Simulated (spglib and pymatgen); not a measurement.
**HfTaB2: one structure**

Space group Amm2 (No. 38); a = 3.1581 Å, b = 3.3762 Å, c = 9.0019 Å, α = 90.00°, β = 90.00°, γ = 90.00°

```json
[
 {"atom": "Hf", "site": "2b", "symmetry": "mm2", "x": "0.5000", "y": "0.5000", "z": "0.3535"},
 {"atom": "Ta", "site": "2a", "symmetry": "mm2", "x": "0.0000", "y": "0.0000", "z": "0.1419"},
 {"atom": "B", "site": "2b", "symmetry": "mm2", "x": "0.5000", "y": "0.5000", "z": "0.0600"},
 {"atom": "B", "site": "2a", "symmetry": "mm2", "x": "0.0000", "y": "0.0000", "z": "0.4493"}
]
```

Problem. Compute the powder pattern for Cu Kα1 radiation (λ = 1.54056 Å).

Solution. Simulated powder pattern, Cu Kα1, λ = 1.54056 Å (kinematic, ideal powder, no thermal factors, no anomalous dispersion; the 30 strongest lines at most, above 1 %, up to 2θ = 90°):

```json
[
 {"2θ (°)": "19.71", "d (Å)": "4.501", "I/Imax (%)": "8.5", "hkl": "(002)"},
 {"2θ (°)": "28.21", "d (Å)": "3.161", "I/Imax (%)": "62", "hkl": "(011)"},
 {"2θ (°)": "34.67", "d (Å)": "2.585", "I/Imax (%)": "100", "hkl": "(102)"},
 {"2θ (°)": "40.03", "d (Å)": "2.250", "I/Imax (%)": "30", "hkl": "(004)"},
 {"2θ (°)": "40.17", "d (Å)": "2.243", "I/Imax (%)": "66", "hkl": "(013)"},
 {"2θ (°)": "40.33", "d (Å)": "2.234", "I/Imax (%)": "97", "hkl": "(111)"},
 {"2θ (°)": "49.71", "d (Å)": "1.833", "I/Imax (%)": "11", "hkl": "(104)"},
 {"2θ (°)": "49.83", "d (Å)": "1.829", "I/Imax (%)": "16", "hkl": "(113)"},
 {"2θ (°)": "54.30", "d (Å)": "1.688", "I/Imax (%)": "17", "hkl": "(020)"},
 {"2θ (°)": "58.33", "d (Å)": "1.581", "I/Imax (%)": "1.2", "hkl": "(022)"},
 {"2θ (°)": "58.39", "d (Å)": "1.579", "I/Imax (%)": "14", "hkl": "(200)"},
 {"2θ (°)": "61.78", "d (Å)": "1.500", "I/Imax (%)": "4.6", "hkl": "(006)"},
 {"2θ (°)": "65.74", "d (Å)": "1.419", "I/Imax (%)": "33", "hkl": "(115)"},
 {"2θ (°)": "66.04", "d (Å)": "1.413", "I/Imax (%)": "33", "hkl": "(122)"},
 {"2θ (°)": "66.09", "d (Å)": "1.413", "I/Imax (%)": "12", "hkl": "(211)"},
 {"2θ (°)": "69.28", "d (Å)": "1.355", "I/Imax (%)": "9.6", "hkl": "(106)"},
 {"2θ (°)": "69.56", "d (Å)": "1.350", "I/Imax (%)": "12", "hkl": "(024)"},
 {"2θ (°)": "73.15", "d (Å)": "1.293", "I/Imax (%)": "11", "hkl": "(204)"},
 {"2θ (°)": "73.25", "d (Å)": "1.291", "I/Imax (%)": "23", "hkl": "(213)"},
 {"2θ (°)": "76.69", "d (Å)": "1.242", "I/Imax (%)": "5.9", "hkl": "(124)"},
 {"2θ (°)": "79.73", "d (Å)": "1.202", "I/Imax (%)": "11", "hkl": "(017)"},
 {"2θ (°)": "83.82", "d (Å)": "1.153", "I/Imax (%)": "10", "hkl": "(220)"},
 {"2θ (°)": "86.40", "d (Å)": "1.125", "I/Imax (%)": "1.3", "hkl": "(008)"},
 {"2θ (°)": "86.77", "d (Å)": "1.121", "I/Imax (%)": "3.8", "hkl": "(026)"},
 {"2θ (°)": "87.23", "d (Å)": "1.117", "I/Imax (%)": "3.0", "hkl": "(031)"}
]
```

Structure: Materials Project mp-1224291, relaxed with DFT. Worked out with spglib and pymatgen to 0.01 Å.
